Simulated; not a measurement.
DFT, PBE, plane waves, its soft PAW files of 3 December: unreconstructed Si(100) slab of 8 layers, 1x1, S adatom, atoms displaced (Si8S), unrelaxed, 9 atoms. Basis and mesh were picked for this test and aren't claimed converged.

cell: 3.84, 3.84, 31.10 Å; 90, 90, 90°
distance to the nearest atom: 1.97 to 2.35 Å
task: single point
k mesh: 6×6×1
hamiltonian.xc: pbe
kind of files: paw
scf.occupations.method: gaussian
scf.occupations.width: 0.2 eV
output.forces: true
binding of workers (--pin): off
k-point pools (--kpoint-pools): 1
memory maximum (--max-ram): 8GiB
accuracy: medium (default)
basis.precision: auto (default)
basis.xc_grid: 2 (default)
scf.eigensolver.kind: auto (default)
scf.convergence.dr2_threshold: 1e-07 (default)
scf.lower_state_search: light (default)
k-points after symmetry: 20
bands at the start: 28
electrons: 38
plane waves at Γ: 8983
cutoff (eV): 420
FFT grid: 27×27×216
symmetry operations: 1

Settings of this run: scf.mixing.algorithm = broyden, scf.mixing.preconditioner = kerker, scf.algorithm = auto; 4 threads.

```
iteration  dr2 (eV)    Hψ
---------  --------  ----
1            5.46e0  4161
2            1.55e0  1239
3           2.01e-1   936
4           5.58e-2   604
5           2.45e-2   772
6           2.57e-2   807
7           1.53e-2   511
8           9.28e-3   511
9           5.81e-3   536
10          2.62e-3   543
11          2.18e-3   524
12          1.73e-3   536
13          1.34e-3   531
14          1.12e-3   528
…                 …     …
19          2.13e-4   514
20          1.57e-4   518
21          1.28e-4   511
22          8.58e-5   582
23          7.48e-5   560
24          5.58e-5   515
25          4.66e-5   515
26          3.58e-5   536
…                 …     …
30          4.32e-6   738
31          2.94e-6   647
32          1.25e-6   649
33          7.11e-7   593
34          3.84e-7   645
35          3.06e-7   558
36          1.85e-7   676
37          7.64e-8  2302
```

It converged after 37 SCF iterations.

Task: The cycle is slow. Which setting should be changed?

Result: This is not unique; one that fits is scf.mixing.preconditioner = auto (default) (12 SCF iterations) or scf.mixing.preconditioner = none (15 SCF iterations), all else kept. The other changes of this size gave: scf.mixing.q_tf = 0.5 1/Å (18); scf.mixing.q_tf = 1.5 1/Å (30); scf.mixing.algorithm = auto (default) (31). With more settings changed, the fewest of all runs of this system: scf.mixing.algorithm = auto (default), scf.mixing.preconditioner = auto (default), scf.algorithm = direct_min (8). In that run the program took: scf.mixing.preconditioner LDOS, scf.eigensolver.kind band_cg, --slots 4. The first change moves the result by: energy under 0.001 meV/atom, forces (largest component) 0.044 meV/Å. Counts are of single runs.

Keys are those of the program.
